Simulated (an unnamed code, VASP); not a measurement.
**Si5C5F4 (armchair SiC ribbon N=5 F edges): VASP beside the unnamed code**

Aim: how closely do two programs agree when they are given the same cell, functional and k mesh? Of the first pair: The structure shown is the start of the unnamed-code relaxation below; VASP solves that cell, so the two are compared at the walk's first step.

Method: plane waves, with VASP 6.6.1 beside it; PBE, in the unnamed code.

## Step 1: Starting point

The cell holds 14 atoms: 5 Si, 5 C and 4 F. Its edges and angles: a = 16.111 Å, b = 7.000 Å, c = 5.370 Å, α = 90.0°, β = 90.0°, γ = 90.0°. Vacuum lies along a and b. The structure's axis is c.

## Step 2: unnamed code: relaxation, PBE

The unnamed code runs on its default PAW (the set named soft_2) files.

The two programs are compared at the cell with which this relaxation starts, whose forces are those of its first step.

input.yaml reads:

```yaml
crystal:
  lattice:
    - [16.111, 0.0, 0.0]
    - [0.0, 7.0, 0.0]
    - [0.0, 0.0, 5.37]
  atoms:
    - { symbol: Si, position: [0.307549046, 0.5, 0.0] }
    - { symbol: Si, position: [0.49998719, 0.5, 0.0] }
    - { symbol: Si, position: [0.692425335, 0.5, 0.0] }
    - { symbol: C, position: [0.307549046, 0.5, 0.333333333] }
    - { symbol: C, position: [0.49998719, 0.5, 0.333333333] }
    - { symbol: C, position: [0.692425335, 0.5, 0.333333333] }
    - { symbol: F, position: [0.236056663, 0.5, 0.45716946] }
    - { symbol: F, position: [0.763917718, 0.5, 0.45716946] }
    - { symbol: Si, position: [0.403768118, 0.5, 0.5] }
    - { symbol: Si, position: [0.596206263, 0.5, 0.5] }
    - { symbol: C, position: [0.403768118, 0.5, 0.833333333] }
    - { symbol: C, position: [0.596206263, 0.5, 0.833333333] }
    - { symbol: F, position: [0.217242878, 0.5, 0.843575419] }
    - { symbol: F, position: [0.782731503, 0.5, 0.843575419] }
kpoints:
  mp_grid: { grid: [1, 1, 15] }
scf:
  occupations: { method: fermi_dirac, width: 0.05 }
hamiltonian:
  xc: pbe
relax:
  cell: { fix: [a, b, alpha, beta, gamma] }
  max_steps: 60
```

Launch:

```console
$ dft run input.yaml --threads 8 --pin off --max-ram 16384MiB --backend cpu --events-out ev --progress --plain --runs-dir out
```

Numbers of over 12 decimals in the logs are rounded to 6 here.

Log:

```text
Engine: dft, x86_64-unknown-linux-gnu
Pseudopotentials: kind: paw
Pseudopotential: Si, paw, valence charge 4, recommended cutoff 420 eV (normal), Si.paw
Pseudopotential: C, paw, valence charge 4, recommended cutoff 420 eV (normal), C.paw
Pseudopotential: F, paw, valence charge 7, recommended cutoff 420 eV (normal), F.paw
Functional definition: PBE
  parameter kappa = 0.804
  parameter beta = 0.066725
  exchange = pbe_x(kappa = kappa, mu = beta*pi^2/3)
  correlation = pbe_c(beta = beta)
Crystal: 14 atoms, lattice volume = 605.612 Å³
Basis set: ecut = 420 eV, 11811 PW (Γ), exchange–correlation on 216×96×72 points (8 copies of the dense FFT grid, shifted against one another)
Bands: 48, of which v1, the nominal top of the filled ones, is band 34 counted from 1 (33 counted from 0)
Symmetry: 4 space group operations
Space group: Pmm2 (ITA 25), of the structure as read, at distance tolerance 8.5e-5 Å
k-points: 8 of 15 (time reversal used)
Non-local potential: Si, projectors of the file, l = 0: 2, l = 1: 2, l = 2: 2
Non-local potential: C, projectors of the file, l = 0: 2, l = 1: 2, l = 2: 1
Non-local potential: F, projectors of the file, l = 0: 2, l = 1: 2, l = 2: 1
PAW form: soft (Blöchl's): semilocal exchange-correlation on the pseudo side does not see the compensation charge
PAW one-centre angular grid: Si, 110 points (default); XC on 64 Gauss nodes
PAW one-centre angular grid: C, 110 points (default); XC on 64 Gauss nodes
PAW one-centre angular grid: F, 110 points (default); XC on 64 Gauss nodes
Initial density: superposition of atomic densities (neutral atoms: chi_scale 0, normalization atom), corrected by the library's trained network
Initial wavefunctions: pseudopotential atomic-orbital guess
Functional: x = pbe(κ = 0.804, μ = 0.219515), c = pbe(β = 0.066725)
SCF iter   1: F=—  HF=-7660.602911 eV  |F-HF|=—  |Δ(HF+E_count)|=         —  Δρ=3.82e-3  dr2=8.79e-2  ethr=1.77e-3  ⟨swp⟩=9.1  Hψ=2176  notcnv=0  defer=6
preconditioner: auto → Resta (q_TF=auto, 1.895 Å⁻¹)  ε∞=2.3  [insulator: Δε(μ)=2.062 eV  Ē_g=10.276 eV  σ=0.050 eV  W_gap=1.00  n_scr=74 (ndim 8)  ℏωp=11.7 eV  f_vac=0.606  D(μ)=0.00/eV (n_scr^D=0)  ε∞_Penn≈2.3  vacuum switching on, ρ_ref=7.7e-3 e/Å³]
SCF iter   2: F=—  HF=-7660.597411 eV  |F-HF|=—  |Δ(HF+E_count)|=   5.50e-3  Δρ=2.04e-3  dr2=1.63e-2  ethr=1.29e-4  ⟨swp⟩=2.5  Hψ=715  notcnv=0  defer=51
SCF iter   3: F=—  HF=-7660.599374 eV  |F-HF|=—  |Δ(HF+E_count)|=   1.96e-3  Δρ=8.18e-4  dr2=4.08e-3  ethr=2.39e-5  ⟨swp⟩=2.0  Hψ=597  notcnv=0  defer=51
SCF iter   4: F=—  HF=-7660.601433 eV  |F-HF|=—  |Δ(HF+E_count)|=   2.06e-3  Δρ=1.85e-4  dr2=4.39e-4  ethr=6.00e-6  ⟨swp⟩=2.2  Hψ=562  notcnv=0  defer=51
SCF iter   5: F=—  HF=-7660.601429 eV  |F-HF|=—  |Δ(HF+E_count)|=   4.11e-6  Δρ=8.87e-5  dr2=3.84e-5  ethr=6.46e-7  ⟨swp⟩=2.2  Hψ=578  notcnv=0  defer=51
SCF iter   6: F=—  HF=-7660.601801 eV  |F-HF|=—  |Δ(HF+E_count)|=   3.72e-4  Δρ=4.62e-5  dr2=1.01e-5  ethr=5.64e-8  ⟨swp⟩=2.0  Hψ=619  notcnv=0  defer=51
SCF iter   7: F=—  HF=-7660.601803 eV  |F-HF|=—  |Δ(HF+E_count)|=   2.12e-6  Δρ=9.48e-6  dr2=4.35e-7  ethr=1.48e-8  ⟨swp⟩=2.0  Hψ=587  notcnv=0  defer=51
SCF iter   8: F=—  HF=-7660.601803 eV  |F-HF|=—  |Δ(HF+E_count)|=   1.94e-7  Δρ=5.08e-6  dr2=1.12e-7  ethr=1.47e-10  ⟨swp⟩=5.1  Hψ=1441  notcnv=0
SCF iter   9: F=-7660.601803 eV  HF=-7660.601803 eV  |F-HF|=4.43e-9  |Δ(HF+E_count)|=   1.87e-8  Δρ=1.28e-6  dr2=7.09e-9  ethr=1.47e-10  ⟨swp⟩=5.0  Hψ=1208  notcnv=0
SCF 1 converged in 9 iterations: F = -7660.601803 eV  dr2 = 7.09e-9
  greatest PAW one-centre occupation: 0.934 electrons in one spin orbital (limit 2), on the F atom at site 7 (counted from 0), in its partial waves of l = 0
relax step   1: F+E_penalty+E_count = -7660.60180298 eV  Δ(F+E_penalty+E_count) = +0.000e0 eV  max|allowed force component| = 2.981e0 eV/Å  Δτ_max = 0.0000 Å  P = +0.264 GPa  Ω = 605.612 Å³  fix = [a, b, alpha, beta, gamma]  reactions: a -1.322, b +0.252 GPa  (9 SCF iters, dr2 threshold 1.00e-7 eV, accepted)
[...]
relax step   7: F+E_penalty+E_count = -7661.66150697 eV  Δ(F+E_penalty+E_count) = -1.629e-2 eV  max|allowed force component| = 3.121e-3 eV/Å  Δτ_max = 0.0000 Å  P = +0.116 GPa  Ω = 620.777 Å³  fix = [a, b, alpha, beta, gamma]  reactions: a +0.001, b +0.254 GPa  stress off target by 9.34e-2 GPa on what of the cell is left free  SCF on the basis re-selected at this cell (its energy is not comparable with the rows above)  (7 SCF iters)
[...]
relax step   8: F+E_penalty+E_count = -7661.66119825 eV  Δ(F+E_penalty+E_count) = +3.087e-4 eV  max|allowed force component| = 6.440e-3 eV/Å  Δτ_max = 0.0015 Å  P = +0.083 GPa  Ω = 621.361 Å³  energy of the carried Pulay correction = -4.679e-4 eV  fix = [a, b, alpha, beta, gamma]  reactions: a -0.002, b +0.254 GPa  (6 SCF iters, dr2 threshold 2.18e-8 eV, accepted)
[...]
relax step   9: F+E_penalty+E_count = -7661.66176081 eV  Δ(F+E_penalty+E_count) = -5.626e-4 eV  max|allowed force component| = 6.439e-3 eV/Å  Δτ_max = 0.0000 Å  P = +0.084 GPa  Ω = 621.361 Å³  fix = [a, b, alpha, beta, gamma]  reactions: a -0.002, b +0.254 GPa  stress off target by 1.12e-3 GPa on what of the cell is left free  SCF on the basis re-selected at this cell (its energy is not comparable with the rows above)  (5 SCF iters)
basis re-selected at this cell: Δ(F+E_penalty+E_count) = -5.626e-4 eV, ΔP = +0.001 GPa vs the last step (what re-selecting the basis moved, of the pressure what is left beyond the Pulay correction that the steps carried, after the strain that the cell walked since its last selection, with what the two solves' SCF thresholds leave and, on support functions, any second-order correction that the steps lacked; it is no m [...]
SCF converged after 5 iterations
Free energy (F): -7661.661761 eV
Harris-Foulkes:  -7661.661761 eV  (|F-HF|=4.92e-9)
Internal energy: -7661.661761 eV  (E = F + TS)
E sigma→0 (E₀):  -7661.661761 eV
Fermi energy:    -1.172054 eV
--- Per-component energies (eV) ---
  E_band       = -718.115038
  E_kinetic    = 1478.292289
  E_local      = -10064.843393  (includes V_loc(G=0)·N_el)
  E_nonlocal   = 555.319355
  E_hartree    = 4278.309284
  E_xc         = -831.235442
  E_vxc        = -934.509899  (∫ρ·V_xc dr)
  E_paw        = -3861.520860  (= ΣΔE_a)
  E_vpaw       = -309.000816  (= ΣTr[D̂ρ^β])
  E_aug_tail   = 0.008281  (compensation charges beyond the density's cutoff)
  E_ewald      = 784.008724
  E_smearing   = -0.000000  (= −TS)
  E_closure    = -0.000000  (closes the sum)
  Σ components = -7661.661761   (vs F -7661.661761, Δ=0.00e0)
--- Forces (eV/Å), atoms counted from 1 ---
  atom   1  Si     0.00191026    -0.00000000    -0.00351751
  atom   2  Si     0.00000000     0.00000000    -0.00643658
  atom   3  Si    -0.00191026     0.00000000    -0.00351751
  atom   4  C     -0.00371280     0.00000000     0.00408242
  atom   5  C     -0.00000000    -0.00000000     0.00228177
  atom   6  C      0.00371280    -0.00000000     0.00408242
  atom   7  F      0.00259144    -0.00000000    -0.00146268
  atom   8  F     -0.00259144     0.00000000    -0.00146268
  atom   9  Si    -0.00096888     0.00000000     0.00082489
  atom  10  Si     0.00096888    -0.00000000     0.00082489
  atom  11  C      0.00230470    -0.00000000     0.00163502
  atom  12  C     -0.00230470     0.00000000     0.00163502
  atom  13  F     -0.00072531     0.00000000     0.00053198
  atom  14  F      0.00072531    -0.00000000     0.00053198
  max |Σ_I F_I| component: 3.34e-5 eV/Å
--- Stress (GPa, compression-positive) ---
       -0.001766      -0.000000      -0.000000
       -0.000000       0.253833       0.000000
       -0.000000       0.000000      -0.001124
  P = ⅓ Tr σ = 0.0836 GPa (0.836 kbar)
--- Relaxed structure (7 steps of the walk, 7 accepted, 2 SCFs on fresh bases) ---
  F+E_penalty+E_count = -7661.66176081 eV   max|allowed force component| = 6.439e-3 eV/Å   (the final SCF, on the basis selected at the relaxed cell)
  cell:  # Å, volume = 621.3608 Å³
    - [16.111, 0, 0]
    - [0, 7.0, 0]
    - [0, 0, 5.509641]
  atoms:
    - { symbol: Si, position: [0.314330, 0.500000, 0.00534173] }
    - { symbol: Si, position: [0.499987, 0.500000, -0.0029461] }
    - { symbol: Si, position: [0.685645, 0.500000, 0.00534173] }
    - { symbol: C, position: [0.311601, 0.500000, 0.325119] }
    - { symbol: C, position: [0.499987, 0.500000, 0.323789] }
    - { symbol: C, position: [0.688373, 0.500000, 0.325119] }
    - { symbol: F, position: [0.234048, 0.500000, 0.429466] }
    - { symbol: F, position: [0.765926, 0.500000, 0.429466] }
    - { symbol: Si, position: [0.405375, 0.500000, 0.497459] }
    - { symbol: Si, position: [0.594600, 0.500000, 0.497459] }
    - { symbol: C, position: [0.404946, 0.500000, 0.825111] }
    - { symbol: C, position: [0.595028, 0.500000, 0.825111] }
    - { symbol: F, position: [0.223785, 0.500000, 0.891160] }
    - { symbol: F, position: [0.776189, 0.500000, 0.891160] }
```

It took 17 s on 8 threads of AMD EPYC 9R14 (Zen 4), shared host; peak memory 1.4 GiB.

In the SCF lines HF is the Harris–Foulkes energy and dr2 the Hartree energy of the density residual, in eV; the loop may stop once dr2 is under the threshold and the program's other checks hold. Hψ counts applications of the Hamiltonian.

## Step 3: VASP: single point, PBE, start cell, pair 1

The same cell, functional, mesh and smearing now go to VASP, with its own data sets.

Lines of VASP's logs that name or quote its potential files are left out.

INCAR reads:

```
SYSTEM = Si5C5F4
PREC = Accurate
ENCUT = 520
EDIFF = 1E-06
NELM = 120
ISMEAR = -1
SIGMA = 0.05
LREAL = .FALSE.
ALGO = Normal
GGA = PE
NBANDS = 48
LORBIT = 11
LWAVE = .FALSE.
LCHARG = .FALSE.
ISIF = 2
LASPH = .TRUE.
GGA_COMPAT = .FALSE.
EFERMI = MIDGAP
KPAR = 4
```

POSCAR reads:

```
Si5C5F4
1.0
   16.1110000000      0.0000000000      0.0000000000
    0.0000000000      7.0000000000      0.0000000000
    0.0000000000      0.0000000000      5.3700000000
Si C F
5 5 4
Direct
    0.3075490348      0.5000000000      0.0000000000
    0.4999871827      0.5000000000      0.0000000000
    0.6924253306      0.5000000000      0.0000000000
    0.4037681087      0.5000000000      0.5000000000
    0.5962062566      0.5000000000      0.5000000000
    0.3075490348      0.5000000000      0.3333333333
    0.4999871827      0.5000000000      0.3333333333
    0.6924253306      0.5000000000      0.3333333333
    0.4037681087      0.5000000000      0.8333333333
    0.5962062566      0.5000000000      0.8333333333
    0.2360566694      0.5000000000      0.4571694600
    0.7639176960      0.5000000000      0.4571694600
    0.2172428775      0.5000000000      0.8435754190
    0.7827314878      0.5000000000      0.8435754190
```

KPOINTS reads:

```
Automatic mesh
0
Gamma
1 1 15
0 0 0
```

The projector-augmented-wave data sets are Si, C and F (PBE family, release 64).

Launch:

```console
$ mpirun -np 4 vasp_std
```

Log:

```text
[banner, memory and clock lines left out]
running    4 mpi-ranks, on    1 nodes
 distrk:  each k-point on    1 cores,    4 groups
 distr:  one band on    1 cores,    1 groups

 POSCAR found type information on POSCAR SiC F
 POSCAR found :  3 types and      14 ions
 LDA part: xc-table for (Slater+PW92), standard interpolation
 POSCAR, INCAR and KPOINTS ok, starting setup
 FFT: planning ... GRIDC
 FFT: planning ... GRID_SOFT
 FFT: planning ... GRID
 WAVECAR not read
 entering main loop
       N       E                     dE             d eps       ncg     rms          rms(c)
DAV:   1     0.569785526175E+03    0.56979E+03   -0.26195E+04   792   0.109E+03
DAV:   2     0.334392303674E+01   -0.56644E+03   -0.53818E+03  1120   0.255E+02
DAV:   3    -0.942913135860E+02   -0.97635E+02   -0.96508E+02   904   0.113E+02
DAV:   4    -0.978481006623E+02   -0.35568E+01   -0.35373E+01   984   0.241E+01
DAV:   5    -0.979408683536E+02   -0.92768E-01   -0.92686E-01  1056   0.361E+00    0.223E+01
DAV:   6    -0.853775125088E+02    0.12563E+02   -0.36988E+01   912   0.211E+01    0.996E+00
DAV:   7    -0.850350192235E+02    0.34249E+00   -0.30892E+00   960   0.698E+00    0.445E+00
DAV:   8    -0.848559542620E+02    0.17906E+00   -0.33084E-01   984   0.236E+00    0.198E+00
DAV:   9    -0.848109182695E+02    0.45036E-01   -0.12255E-01  1000   0.142E+00    0.465E-01
DAV:  10    -0.848151184492E+02   -0.42002E-02   -0.22363E-02   920   0.702E-01    0.269E-01
DAV:  11    -0.848178700512E+02   -0.27516E-02   -0.33984E-03   864   0.297E-01    0.129E-01
DAV:  12    -0.848210425533E+02   -0.31725E-02   -0.29678E-03   888   0.210E-01    0.696E-02
DAV:  13    -0.848218556589E+02   -0.81311E-03   -0.62048E-04   904   0.123E-01    0.366E-02
DAV:  14    -0.848225328847E+02   -0.67723E-03   -0.16246E-04   912   0.487E-02    0.216E-02
DAV:  15    -0.848230289232E+02   -0.49604E-03   -0.77446E-05   896   0.556E-02    0.850E-03
DAV:  16    -0.848232031563E+02   -0.17423E-03   -0.19972E-05   944   0.190E-02    0.693E-03
DAV:  17    -0.848232863160E+02   -0.83160E-04   -0.12079E-05   896   0.159E-02    0.267E-03
DAV:  18    -0.848233096986E+02   -0.23383E-04   -0.17670E-06   816   0.701E-03    0.148E-03
DAV:  19    -0.848233378801E+02   -0.28182E-04   -0.45509E-06   824   0.726E-03    0.124E-03
DAV:  20    -0.848233511762E+02   -0.13296E-04   -0.23936E-06   824   0.531E-03    0.616E-04
DAV:  21    -0.848233533204E+02   -0.21442E-05   -0.19879E-07   712   0.164E-03    0.463E-04
DAV:  22    -0.848233567205E+02   -0.34001E-05   -0.23285E-07   672   0.199E-03    0.282E-04
DAV:  23    -0.848233580783E+02   -0.13577E-05   -0.11030E-07   688   0.928E-04    0.293E-04
DAV:  24    -0.848233586914E+02   -0.61308E-06   -0.69311E-08   608   0.123E-03
   1 F= -.84823359E+02 E0= -.84823359E+02  d E =-.160725E-08
```

From OUTCAR (step 3):

```text
ion  position               nearest neighbor table
   1  0.308  0.500  0.000-  13 1.68   6 1.79   9 1.79   4 3.10   4 3.10   2 3.10
   2  0.500  0.500  0.000-   7 1.79  10 1.79   9 1.79   5 3.10   5 3.10   4 3.10   4 3.10   1 3.10
                             3 3.10
   3  0.692  0.500  0.000-  14 1.68   8 1.79  10 1.79   5 3.10   5 3.10   2 3.10
   4  0.404  0.500  0.500-   9 1.79   6 1.79   7 1.79   1 3.10   1 3.10   2 3.10   2 3.10   5 3.10

  LATTYP: Found a simple orthorhombic cell.
 ALAT       =     5.3700000000
 B/A-ratio  =     1.3035381750
 C/A-ratio  =     3.0001862197

 Subroutine GETGRP returns: Found  4 space group operations
 (whereof  2 operations were pure point group operations)

The static configuration has the point symmetry C_1h.
 The point group associated with its full space group is C_2v.

 Found      8 irreducible k-points:

   k-points           NKPTS =      8   k-points in BZ     NKDIM =      8   number of bands    NBANDS=     48

   dimension x,y,z NGX =   120 NGY =   54 NGZ =   40
   dimension x,y,z NGXF=   240 NGYF=  108 NGZF=   80

   ENCUT  =  520.0 eV  38.22 Ry    6.18 a.u.  29.96 13.02  9.98*2*pi/ulx,y,z

   NELECT =      68.0000    total number of electrons

 k-points in reciprocal lattice and weights: Automatic mesh
   0.00000000  0.00000000  0.00000000       0.067
   0.00000000  0.00000000  0.06666667       0.133
   0.00000000  0.00000000  0.13333333       0.133
   0.00000000  0.00000000  0.20000000       0.133
   0.00000000  0.00000000  0.26666667       0.133
   0.00000000  0.00000000  0.33333333       0.133
   0.00000000  0.00000000  0.40000000       0.133
   0.00000000  0.00000000  0.46666667       0.133

 average (electrostatic) potential at core
       1 -92.4131       2 -91.7550       3 -92.4131       4 -91.5783       5 -91.5783
       6 -57.7401       7 -56.1185       8 -57.7401       9 -56.2845      10 -56.2845
      11 -83.3979      12 -83.3979      13 -82.9904      14 -82.9904

 E-fermi :  -1.3236

 k-point     1 :       0.0000    0.0000    0.0000
  band No.  band energies     occupation
    ...
     30      -4.7877      2.00000
     31      -4.5965      2.00000
     32      -3.4450      2.00000
     33      -2.7905      2.00000
     34      -2.3023      2.00000
     35      -0.3110      0.00000
     36      -0.2961      0.00000
     37      -0.2326      0.00000
     38       0.4328      0.00000
     39       0.7087      0.00000
    ...

 k-point     2 :       0.0000    0.0000    0.0667
  band No.  band energies     occupation
    ...
     30      -4.7516      2.00000
     31      -4.6269      2.00000
     32      -3.4922      2.00000
     33      -2.8143      2.00000
     34      -2.3544      2.00000
     35      -0.2611      0.00000
     36      -0.2223      0.00000
     37      -0.1979      0.00000
     38       0.4355      0.00000
     39       0.7268      0.00000
    ...

 k-point     3 :       0.0000    0.0000    0.1333
  band No.  band energies     occupation
    ...
     30      -4.7161      2.00000
     31      -4.6640      2.00000
     32      -3.6383      2.00000
     33      -2.8530      2.00000
     34      -2.4938      2.00000
     35      -0.1871      0.00000
     36      -0.1269      0.00000
     37       0.0638      0.00000
     38       0.4410      0.00000
     39       0.6700      0.00000
    ...

  Total       -4.0808857      0.7631330      7.2307410      0.0000000      0.0000000      0.0000000
  in kB      -10.7961817      2.0189056     19.1292773      0.0000000      0.0000000      0.0000000
  external PRESSURE =       3.4506671 kB  Pullay stress =       0.0000000 kB

  energy-cutoff  :      520.00
  volume of cell :      605.61
      direct lattice vectors                 reciprocal lattice vectors
    16.111000000  0.000000000  0.000000000     0.062069394  0.000000000  0.000000000
     0.000000000  7.000000000  0.000000000     0.000000000  0.142857143  0.000000000
     0.000000000  0.000000000  5.370000000     0.000000000  0.000000000  0.186219739

 POSITION                                       TOTAL-FORCE (eV/Angst)
 -----------------------------------------------------------------------------------
      4.95492      3.50000      0.00000        -0.777020      0.000000     -0.396717
      8.05529      3.50000      0.00000        -0.000000      0.000000      0.341139
     11.15566      3.50000      0.00000         0.777020      0.000000     -0.396717
      6.50511      3.50000      2.68500         0.384176      0.000000     -0.069071
      9.60548      3.50000      2.68500        -0.384176      0.000000     -0.069071
      4.95492      3.50000      1.79000         1.133561      0.000000     -1.808525
      8.05529      3.50000      1.79000        -0.000000      0.000000     -0.352265
     11.15566      3.50000      1.79000        -1.133561      0.000000     -1.808525
      6.50511      3.50000      4.47500        -0.634726      0.000000     -0.040729
      9.60548      3.50000      4.47500         0.634726      0.000000     -0.040729
      3.80311      3.50000      2.45500        -1.479924      0.000000     -0.585950
     12.30748      3.50000      2.45500         1.479924      0.000000     -0.585950
      3.50000      3.50000      4.53000         1.647766      0.000000      2.906554
     12.61059      3.50000      4.53000        -1.647766      0.000000      2.906554
 -----------------------------------------------------------------------------------
    total drift:                               -0.000003      0.000000      0.000176

  FREE ENERGIE OF THE ION-ELECTRON SYSTEM (eV)
  ---------------------------------------------------
  free  energy   TOTEN  =       -84.8233586914 eV

  energy  without entropy=      -84.8233586898  energy(sigma->0) =      -84.82335869

 total charge
# of ion       s       p       d       tot
------------------------------------------
    1        0.727   0.911   0.000   1.638
    2        0.729   0.978   0.000   1.707
    3        0.727   0.911   0.000   1.638
    4        0.737   0.998   0.000   1.735
    5        0.737   0.998   0.000   1.735
    6        0.834   1.635   0.000   2.469
    7        0.844   1.683   0.000   2.527
    8        0.834   1.635   0.000   2.469
    9        0.843   1.682   0.000   2.526
   10        0.843   1.682   0.000   2.526
   11        1.753   4.381   0.000   6.135
   12        1.753   4.381   0.000   6.135
   13        1.750   4.340   0.000   6.090
   14        1.750   4.340   0.000   6.090
--------------------------------------------------
tot         14.863  30.556   0.000  45.418

[... 3 further parts left out ...]
```

(Part 1 of 2 ends here.)

[Lines on the potential files, build, host, timing and source positions are cut from VASP's logs without a mark.]

[Logs are printed without paths, hosts, clocks, repeated set-up lines and the standing remarks that a program may print on its own settings, such as how far it seeks lower states.]

[Hosts, paths, dates, database ids (printed as entryN), source tags and the programs' standing remarks are cut or masked in the printed files.]

[VASP runs that did not converge can be left out without a line of their own.]
